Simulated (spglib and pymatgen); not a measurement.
Space group Fm-3m (No. 225); a = b = c = 9.6251 Å, α = β = γ = 90.00°

```
atom  site  symmetry       x       y       z
----  ----  --------  ------  ------  ------
Cs      8c      -43m  0.2500  0.2500  0.2500
Y       4a      m-3m  0.0000  0.0000  0.0000
Tl      4b      m-3m  0.5000  0.5000  0.5000
F      24e      4m.m  0.0000  0.0000  0.2248
```

Task: Compute the powder pattern for Cu Kα radiation (λ = 1.54184 Å).

Result: Simulated powder pattern, Cu Kα, λ = 1.54184 Å (kinematic, ideal powder, no thermal factors, no anomalous dispersion; the 30 strongest lines at most, above 1 %, up to 2θ = 90°):

| 2θ (°) | I/Imax (%) | hkl |
|---|---|---|
| 15.95 | 6.0 | (111) |
| 18.44 | 2.4 | (200) |
| 26.19 | 100 | (220) |
| 30.81 | 6.8 | (311) |
| 32.22 | 1.0 | (222) |
| 37.37 | 33 | (400) |
| 40.87 | 4.7 | (331) |
| 41.98 | 1.0 | (420) |
| 46.21 | 43 | (422) |
| 49.19 | 2.1 | (333)+(511) |
| 53.88 | 21 | (440) |
| 56.57 | 1.9 | (531) |
| 60.87 | 20 | (620) |
| 67.41 | 6.9 | (444) |
| 69.78 | 1.1 | (711)+(551) |
| 73.65 | 23 | (642) |
| 75.94 | 2.1 | (731)+(553) |
| 79.70 | 3.2 | (800) |
| 85.63 | 12 | (822)+(660) |

The structure is the DFT-relaxed one (GGA, GGA+U or r2SCAN) of Materials Project entry mp-1112482. Worked out with spglib and pymatgen to 0.01 Å.
